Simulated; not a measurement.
Planning a run of the program on GeBrCl (2H monolayer (Janus)). The input:

```yaml
crystal:
  lattice:
    - [3.7754930087, 0.0, 0.0]
    - [-1.8877465043, 3.2696728573, 0.0]
    - [0.0, 0.0, 30.0]
  atoms:
    - { symbol: Ge, position: [0.3333333333, 0.6666666667, 0.5030055401] }
    - { symbol: Cl, position: [0.6666666667, 0.3333333333, 0.5563359952] }
    - { symbol: Br, position: [0.6666666667, 0.3333333333, 0.4436640048] }
  periodic: [true, true, false]
kpoints:
  mp_grid: { grid: [6, 6, 1] }
  band_path:
    path:
      - [0.0, 0.0, 0.0]
      - [0.5, 0.0, 0.0]
      - [0.3333333333, 0.3333333333, 0.0]
      - [0.1333333333, 0.1333333333, 0.0]
    npoints: 1
hamiltonian:
  xc: hse06
scf:
  occupations: { method: fixed }
  n_extra_bands: 5
  convergence: { dr2_threshold: 1.0e-10 }
output:
  eigenvalues: true
```

```sh
dft run input.yaml --threads 8 --pin off --max-ram 13824MiB --backend cpu --events-out ev --progress --plain --runs-dir out
```

Question: How long will it take on 8 threads of Arm Neoverse V2, shared host, and how much memory?

It took 43 s; on shared hardware allow 21 s to 86 s. Peak host memory was 5.2 GiB. The sizes that set the cost: 7265 plane waves a state, 7 irreducible k points and 21 SCF cycles.

Exact exchange couples every pair of k points and filled bands, so it costs far more than a semilocal run.

[Paths, hosts, dates, memory and timing lines, banners, echoed tables and standing remarks are left out of the program output.]

[Logs are printed without paths, hosts, clocks, repeated set-up lines and the standing remarks that a program may print on its own settings, such as how far it seeks lower states.]

[Runs of the session that timed out or met a known fault of the program may be left out.]

[Cells called generated may have been cut or substituted from an entry of the Crystallography Open Database or the Materials Project.]

[Hosts, paths, dates, database ids (printed as entryN), source tags and the programs' standing remarks are cut or masked in the printed files.]
